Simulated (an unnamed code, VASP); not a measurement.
# BAs in two plane-wave programs

Wanted: the spread between two codes on one cell, functional and k mesh.

Method: plane waves, with VASP 6.6.1 beside it; relaxation of cell and atoms at r2SCAN with rVV10, in the unnamed code.

**1. The structure**

Symmetry: F-43m, No. 216, cubic system. Conventional cell: a = 4.777 Å, b = 4.777 Å, c = 4.777 Å, α = 90.00°, β = 90.00°, γ = 90.00°. Nearest to B lie 4 As at 2.07 Å. Nearest to As lie 4 B at 2.07 Å. Farther neighbours are not listed.

Structure file:

```cif
data_structure
_symmetry_space_group_name_H-M 'F-43m'
_symmetry_Int_Tables_number 216
_cell_length_a 4.7770
_cell_length_b 4.7770
_cell_length_c 4.7770
_cell_angle_alpha 90.000
_cell_angle_beta 90.000
_cell_angle_gamma 90.000
_cell_volume 109.01
loop_
_atom_site_label
_atom_site_type_symbol
_atom_site_symmetry_multiplicity
_atom_site_Wyckoff_symbol
_atom_site_fract_x
_atom_site_fract_y
_atom_site_fract_z
_atom_site_occupancy
B1 B 4 a 0.00000 0.00000 0.00000 1
As1 As 4 d 0.25000 0.25000 0.75000 1
```

**2. VASP: relaxation of cell and atoms, r2SCAN with rVV10**

The relaxed volume is the usual yardstick between codes: its relative difference is about their pressure difference at one cell divided by the bulk modulus.

Lines of VASP's logs that name or quote its potential files are left out.

The input, INCAR:

```
SYSTEM = BAs
PREC = Accurate
ENCUT = 420
EDIFF = 1E-06
NELM = 100
ISMEAR = 0
SIGMA = 0.05
LREAL = .FALSE.
ALGO = Normal
METAGGA = R2SCAN
LUSE_VDW = .TRUE.
IVDW_NL = 2
BPARAM = 11.95
CPARAM = 0.0093
LASPH = .TRUE.
NBANDS = 10
LORBIT = 11
LWAVE = .FALSE.
LCHARG = .FALSE.
KPAR = 2
IBRION = 2
NSW = 60
ISIF = 3
EDIFFG = -0.01
```

The input, POSCAR:

```
BAs
1.0
    0.0000000000      2.3885000000      2.3885000000
    2.3885000000      0.0000000000      2.3885000000
    2.3885000000      2.3885000000      0.0000000000
B As
1 1
Direct
    0.0000000000      0.0000000000      0.0000000000
    0.2500000000      0.2500000000      0.2500000000
```

The input, KPOINTS:

```
Automatic mesh
0
Gamma
7 7 7
0 0 0
```

Potentials, in the order of the species: B and As (PBE family, release 64).

Launch:

```
$ mpirun -np 2 vasp_std
```

Numbers of over 12 decimals in the logs are rounded to 6 here.

Log:

```text
[banner, memory and clock lines left out]
running    2 mpi-ranks, on    1 nodes
 distrk:  each k-point on    1 cores,    2 groups
 distr:  one band on    1 cores,    1 groups

 POSCAR found type information on POSCAR B As
 POSCAR found :  2 types and       2 ions
|                                                                             |
|               ----> ADVICE to this user running VASP <----                  |
|                                                                             |
|     You have switched on vdW-DFT.                                           |
|     This routine was written and supplied by Jiri Klimes. We recommend      |
|     that you carefully read and cite the following publications:            |
|       J. Klimes, D.R. Bowler, A. Michelides                                 |
|          J. Phys.: Cond Matt. 22 022201 (2010)                              |
|       J. Klimes, D.R. Bowler, A. Michelides                                 |
|          Phys. Rev. B. 83, 195131 (2011)                                    |
|     and references therein.                                                 |
|                                                                             |

|                                                                             |
|               ----> ADVICE to this user running VASP <----                  |
|                                                                             |
|     You enforced a specific xc type in the INCAR file but a different       |
|     [... a line on the potential file left out ...]
|     I HOPE YOU KNOW WHAT YOU ARE DOING!                                     |
|                                                                             |

 LDA part: xc-table for (None), standard interpolation
 POSCAR, INCAR and KPOINTS ok, starting setup
 FFT: planning ... GRIDC
 FFT: planning ... GRID_SOFT
 FFT: planning ... GRID
 WAVECAR not read
 entering main loop
       N       E                     dE             d eps       ncg     rms          rms(c)
Total rVV10 correction in eV:      0.0895850    10.0781823
Total rVV10 correction in eV:      0.0895850    10.0781823
DAV:   1     0.564212585838E+00    0.56421E+00   -0.35655E+03   400   0.626E+02
DAV:   2    -0.230995590403E+02   -0.23664E+02   -0.22516E+02   574   0.101E+02
DAV:   3    -0.237305303938E+02   -0.63097E+00   -0.62991E+00   468   0.170E+01
DAV:   4    -0.237321440591E+02   -0.16137E-02   -0.16135E-02   494   0.994E-01
DAV:   5    -0.237321460848E+02   -0.20257E-05   -0.20258E-05   466   0.329E-02    0.499E+00
Total rVV10 correction in eV:      0.0980827    10.0781822
Total rVV10 correction in eV:      0.0980827    10.0781822
DAV:   6    -0.221690820727E+02    0.15631E+01   -0.97450E-01   420   0.539E+00    0.281E+00
Total rVV10 correction in eV:      0.1082389    10.0781822
Total rVV10 correction in eV:      0.1082389    10.0781822
DAV:   7    -0.221339315974E+02    0.35150E-01   -0.19071E-01   474   0.238E+00    0.963E-01
Total rVV10 correction in eV:      0.1153190    10.0781822
Total rVV10 correction in eV:      0.1153190    10.0781822
DAV:   8    -0.221308298713E+02    0.31017E-02   -0.15976E-02   452   0.969E-01    0.913E-02
Total rVV10 correction in eV:      0.1158090    10.0781822
Total rVV10 correction in eV:      0.1158090    10.0781822
DAV:   9    -0.221309924144E+02   -0.16254E-03   -0.36017E-04   452   0.150E-01    0.458E-02
Total rVV10 correction in eV:      0.1161080    10.0781822
Total rVV10 correction in eV:      0.1161080    10.0781822
DAV:  10    -0.221310381551E+02   -0.45741E-04   -0.30626E-05   436   0.542E-02    0.166E-02
Total rVV10 correction in eV:      0.1161881    10.0781822
Total rVV10 correction in eV:      0.1161881    10.0781822
DAV:  11    -0.221310385740E+02   -0.41891E-06   -0.54212E-06   482   0.215E-02
Total rVV10 correction in eV:      0.1161981    10.0781822
Total rVV10 correction in eV:      0.1161981    10.0781822
Total rVV10 correction in eV:      0.1161965    10.0781822
Total rVV10 correction in eV:      0.1161965    10.0781822
   1 F= -.22131039E+02 E0= -.22131039E+02  d E =-.221310E+02
 curvature:   0.00 expect dE= 0.000E+00 dE for cont linesearch  0.000E+00
 trial: gam= 0.00000 g(F)=  0.622E-46 g(S)=  0.148E-03 ort = 0.000E+00 (trialstep = 0.100E+01)
 search vector abs. value=  0.148E-03
 bond charge predicted
       N       E                     dE             d eps       ncg     rms          rms(c)
Total rVV10 correction in eV:      0.1161888    10.0781822
Total rVV10 correction in eV:      0.1161888    10.0781822
DAV:   1    -0.221310842609E+02   -0.46106E-04   -0.26010E-03   448   0.327E-01    0.562E-02
Total rVV10 correction in eV:      0.1163381    10.0781822
Total rVV10 correction in eV:      0.1163381    10.0781822
DAV:   2    -0.221310648411E+02    0.19420E-04   -0.89818E-05   420   0.621E-02    0.283E-02
Total rVV10 correction in eV:      0.1164932    10.0781822
Total rVV10 correction in eV:      0.1164932    10.0781822
DAV:   3    -0.221310481128E+02    0.16728E-04   -0.40851E-05   428   0.348E-02    0.128E-02
Total rVV10 correction in eV:      0.1165180    10.0781822
Total rVV10 correction in eV:      0.1165180    10.0781822
DAV:   4    -0.221310465766E+02    0.15363E-05   -0.14901E-06   314   0.756E-03    0.765E-03
Total rVV10 correction in eV:      0.1165375    10.0781822
Total rVV10 correction in eV:      0.1165375    10.0781822
DAV:   5    -0.221310458702E+02    0.70634E-06   -0.26371E-07   226   0.402E-03
Total rVV10 correction in eV:      0.1165399    10.0781822
Total rVV10 correction in eV:      0.1165399    10.0781822
Total rVV10 correction in eV:      0.1165398    10.0781822
Total rVV10 correction in eV:      0.1165398    10.0781822
   2 F= -.22131046E+02 E0= -.22131046E+02  d E =-.729622E-05
 trial-energy change:   -0.000007  1 .order   -0.000014   -0.000148    0.000121
 step:   0.5156(harm=  0.5504)  dis= 0.00000  next Energy=   -22.131076 (dE=-0.372E-04)
 bond charge predicted
       N       E                     dE             d eps       ncg     rms          rms(c)
Total rVV10 correction in eV:      0.1165436    10.0781822
Total rVV10 correction in eV:      0.1165436    10.0781822
DAV:   1    -0.221310809368E+02   -0.34360E-04   -0.61526E-04   446   0.159E-01    0.274E-02
Total rVV10 correction in eV:      0.1164710    10.0781822
Total rVV10 correction in eV:      0.1164710    10.0781822
DAV:   2    -0.221310772152E+02    0.37216E-05   -0.21174E-05   422   0.301E-02    0.137E-02
Total rVV10 correction in eV:      0.1163961    10.0781822
Total rVV10 correction in eV:      0.1163961    10.0781822
DAV:   3    -0.221310746332E+02    0.25820E-05   -0.95730E-06   424   0.168E-02    0.620E-03
Total rVV10 correction in eV:      0.1163837    10.0781822
Total rVV10 correction in eV:      0.1163837    10.0781822
DAV:   4    -0.221310750585E+02   -0.42535E-06   -0.34857E-07   230   0.367E-03
Total rVV10 correction in eV:      0.1163711    10.0781822
Total rVV10 correction in eV:      0.1163711    10.0781822
Total rVV10 correction in eV:      0.1163743    10.0781822
Total rVV10 correction in eV:      0.1163743    10.0781822
   3 F= -.22131075E+02 E0= -.22131075E+02  d E =-.364845E-04
 curvature:  -0.27 expect dE=-0.385E-07 dE for cont linesearch -0.385E-07
 trial: gam=-0.02992 g(F)=  0.214E-46 g(S)=  0.141E-06 ort = 0.456E-05 (trialstep = 0.903E+00)
 search vector abs. value=  0.234E-09
 reached required accuracy - stopping structural energy minimisation
```

From OUTCAR (step 2):

```text
ion  position               nearest neighbor table
   1  0.000  0.000  0.000-   2 2.07   2 2.07   2 2.07   2 2.07
   2  0.250  0.250  0.250-   1 2.07   1 2.07   1 2.07   1 2.07

  LATTYP: Found a face centered cubic cell.
 ALAT       =     4.7770000000

 Subroutine GETGRP returns: Found 24 space group operations
 (whereof 24 operations were pure point group operations)

The static configuration has the point symmetry T_d .

 Found     20 irreducible k-points:

   k-points           NKPTS =     20   k-points in BZ     NKDIM =     20   number of bands    NBANDS=     10

   dimension x,y,z NGX =    24 NGY =   24 NGZ =   24
   dimension x,y,z NGXF=    48 NGYF=   48 NGZF=   48

   ENCUT  =  420.0 eV  30.87 Ry    5.56 a.u.   5.64  5.64  5.64*2*pi/ulx,y,z

   NELECT =       8.0000    total number of electrons

 k-points in reciprocal lattice and weights: Automatic mesh
   0.00000000  0.00000000  0.00000000       0.003
   0.14285714  0.00000000  0.00000000       0.023
   0.28571429  0.00000000  0.00000000       0.023
   0.42857143  0.00000000  0.00000000       0.023
   0.14285714  0.14285714  0.00000000       0.017
   0.28571429  0.14285714  0.00000000       0.070
   0.42857143  0.14285714  0.00000000       0.070
  -0.42857143  0.14285714  0.00000000       0.070
  -0.28571429  0.14285714  0.00000000       0.070
[...]
-0.42857143  0.42857143  0.14285714       0.070
  -0.28571429  0.42857143  0.14285714       0.070

 average (electrostatic) potential at core
       1 -28.1805       2 -53.3299

 E-fermi :   6.3213

 k-point     1 :       0.0000    0.0000    0.0000
  band No.  band energies     occupation
      1     -10.1450      2.00000
      2       6.0090      2.00000
      3       6.0090      2.00000
      4       6.0090      2.00000
      5       9.4433      0.00000
      6       9.4433      0.00000
      7       9.4433      0.00000
      8      11.1349      0.00000
      9      16.2907      0.00000
    ...

 k-point     2 :       0.1429    0.0000    0.0000
  band No.  band energies     occupation
      1      -9.7944      2.00000
      2       3.4941      2.00000
      3       5.4317      2.00000
      4       5.4317      2.00000
      5       9.6290      0.00000
      6      10.2016      0.00000
      7      10.2016      0.00000
      8      12.7481      0.00000
      9      17.4829      0.00000
    ...

 k-point     3 :       0.2857    0.0000    0.0000
  band No.  band energies     occupation
      1      -8.7866      2.00000
      2      -0.0326      2.00000
      3       4.6026      2.00000
      4       4.6026      2.00000
      5       9.2472      0.00000
      6      11.0297      0.00000
      7      11.0297      0.00000
      8      14.9648      0.00000
      9      18.0105      0.00000
    ...

  Total        0.0013949      0.0013949      0.0013949      0.0000000      0.0000000      0.0000000
  in kB        0.0818684      0.0818684      0.0818684      0.0000000      0.0000000      0.0000000
  external PRESSURE =       0.0818684 kB  Pullay stress =       0.0000000 kB

  energy-cutoff  :      420.00
  volume of cell :       27.30
      direct lattice vectors                 reciprocal lattice vectors
    -0.000000000  2.389842064  2.389842064    -0.209218846  0.209218846  0.209218846
     2.389842064  0.000000000  2.389842064     0.209218846 -0.209218846  0.209218846
     2.389842064  2.389842064  0.000000000     0.209218846  0.209218846 -0.209218846

 POSITION                                       TOTAL-FORCE (eV/Angst)
 -----------------------------------------------------------------------------------
      0.00000      0.00000      0.00000         0.000000     -0.000000      0.000000
      1.19492      1.19492      1.19492        -0.000000      0.000000     -0.000000
 -----------------------------------------------------------------------------------
    total drift:                                0.000000      0.000000      0.000000

  FREE ENERGIE OF THE ION-ELECTRON SYSTEM (eV)
  ---------------------------------------------------
  free  energy   TOTEN  =       -22.1310750585 eV

  energy  without entropy=      -22.1310750585  energy(sigma->0) =      -22.13107506

 reached required accuracy - stopping structural energy minimisation

 total charge
# of ion       s       p       d       tot
------------------------------------------
    1        0.667   1.163   0.000   1.830
    2        1.170   1.694   0.092   2.956
--------------------------------------------------
tot          1.838   2.857   0.092   4.786

[... 3 further parts left out ...]
```

CONTCAR:

```
BAs
   1.00000000000000
    -0.0000000000000000    2.3898420643553919    2.3898420643553919
     2.3898420643553919    0.0000000000000000    2.3898420643553919
     2.3898420643553919    2.3898420643553919    0.0000000000000000
  B               As
     1     1
Direct
     0.0000000000000000    0.0000000000000000    0.0000000000000000
     0.2500000000000000    0.2500000000000000    0.2500000000000000
```

The run keeps the 24 symmetry operations of its start, so it cannot find a distortion of lower symmetry.

(Part 1 of 2 ends here.)

[Lines on the potential files, build, host, timing and source positions are cut from VASP's logs without a mark.]

[Logs are printed without paths, hosts, clocks, repeated set-up lines and the standing remarks that a program may print on its own settings, such as how far it seeks lower states.]

[Hosts, paths, dates, database ids (printed as entryN), source tags and the programs' standing remarks are cut or masked in the printed files.]
